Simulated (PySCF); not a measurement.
**Computed properties of SnHF2Br, SMILES [F][SnH]([F])[Br]**

SnHF2Br, SMILES [F][SnH]([F])[Br]. The structure is a stationary point at B3LYP-D3(BJ)/def2-SVP. The structure was generated by enumeration; whether it is a known compound was not checked. The def2 effective core potentials stand for the cores of Sn; spin–orbit coupling is left out. Other conformers were not sampled. All values are computed for the isolated molecule unless a solvent is named; none is compared with measurement here.

**Structure.** The optimised structure has Cs symmetry. All 9 harmonic modes at B3LYP-D3(BJ)/def2-SVP (PySCF) are real, so it is a minimum. With heavy atoms numbered as in [SnH:1]([F:2])([F:3])[Br:4], the shortest bond between them is Sn1–F3 at 1.931 Å and the longest Sn1–Br4 at 2.474 Å.

**Vibrations.** The strongest infrared lines (harmonic, unscaled, degenerate partners summed) lie at 538 cm⁻¹ (118 km/mol, H 95 %), 1959 cm⁻¹ (60 km/mol, H 99 %), 651 cm⁻¹ (55 km/mol, F 84 %, Sn 16 %). The softest mode is at 118 cm⁻¹ and the zero-point energy is 7.2 kcal/mol.

**Electronic structure.** r2SCAN/def2-TZVP (PySCF) places the frontier levels at -8.27 and -3.35 eV, a gap of 4.92 eV, and gives a dipole moment of 2.90 D and a mean polarisability of 54.8 bohr³. PBE/def2-TZVP (PySCF) at the same geometry gives -7.91 and -3.55 eV, so its gap is 0.56 eV narrower. An orbital gap is neither the optical nor the fundamental gap.

**Excitations.** TDDFT-CAM-B3LYP/def2-SVPD (PySCF) has S1 at 5.28 eV (235 nm, f = 0.016, weak); the most intense of the 10 singlets computed lies at 7.00 eV (f = 0.19). T1 (TDA) is at 4.77 eV. TDDFT-PBE/def2-SVPD (PySCF) puts S1 at 4.51 eV. No vertical singlet excitation falls in the visible range (under 3.1 eV).
